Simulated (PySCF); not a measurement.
Gas-phase reaction: 2 AlF₂ + 3 H₂ ⇌ Al₂H₆ + 4 F

Method: PySCF energies plus ideal-gas RRHO corrections (1 bar). † marks an energy on the PBE0/def2-TZVP geometry and frequencies; other levels use their own. CCSD(T) freezes the core. Open shells (unrestricted): AlF₂ (multiplicity 2), F (multiplicity 2, electronic degeneracy 6); the rest are closed-shell singlets. Spin-orbit splitting is ignored; it lowers the true energy and changes the entropy of F. Al₂H₆: computed as isolated molecules; such fragments, hydroxides, amides, oligomers or adducts are transient or little studied in the gas. CCSD(T) isn't extrapolated to the basis-set limit; its ΔH°(298 K) is 1511.6 kJ in def2-SVP and 1635.3 kJ in def2-TZVPP. The harmonic model lacks anharmonicity and excited electronic states, which grow with temperature; levels with a mode under 35 cm⁻¹ are left out.

```tsv
level	ΔE electronic, kJ	ΔH°(298 K), kJ	ΔS°(298 K), J/K	ΔG°(600 K), kJ
BLYP/def2-TZVP†	1736	1740	-5	1743
CCSD(T)/def2-SVP†	1508	1512	-5	1515
CCSD(T)/def2-TZVPP†	1632	1635	-5	1639
PBE0/def2-TZVP	1622	1625	-5	1629
LDA/def2-TZVP†	1923	1927	-5	1930
ωB97M-V/def2-TZVP†	1640	1643	-5	1647
ωB97X-V/def2-TZVP†	1623	1627	-5	1631
```
ΔH° is lowest at CCSD(T)/def2-SVP† and highest at LDA/def2-TZVP†. No reference value is set beside these.
